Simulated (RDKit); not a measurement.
Input for RDKit: MMFF94 on C2H3N (SMILES CC#N).

```python
from rdkit import Chem
from rdkit.Chem import AllChem, rdDetermineBonds

blocks = [
'''6

C    -0.51670359    0.88930881    0.12328223
C    -0.67394099   -0.51083012    0.47996037
N    -0.79563798   -1.61503025    0.77600419
H    -0.27109626    1.46462915    1.01663131
H     0.28544163    1.00456342   -0.60607065
H    -1.44185687    1.27477815   -0.30576215
''',
]
mol = None
for b in blocks:
    f = Chem.MolFromXYZBlock(b)
    rdDetermineBonds.DetermineBonds(f, charge=0)
    mol = f if mol is None else Chem.CombineMols(mol, f)
Chem.SanitizeMol(mol)
print(Chem.MolToSmiles(Chem.RemoveHs(mol)))
ff = AllChem.MMFFGetMoleculeForceField(mol, AllChem.MMFFGetMoleculeProperties(mol), nonBondedThresh=100.0, ignoreInterfragInteractions=False)
e = ff.CalcEnergy()
print(f'MMFF94 energy {e:.6f} kcal/mol')
```

Program output:

```
CC#N
MMFF94 energy 0.289373 kcal/mol
```

The run finished.

Cost: about 0.020 core-seconds (a rough figure).
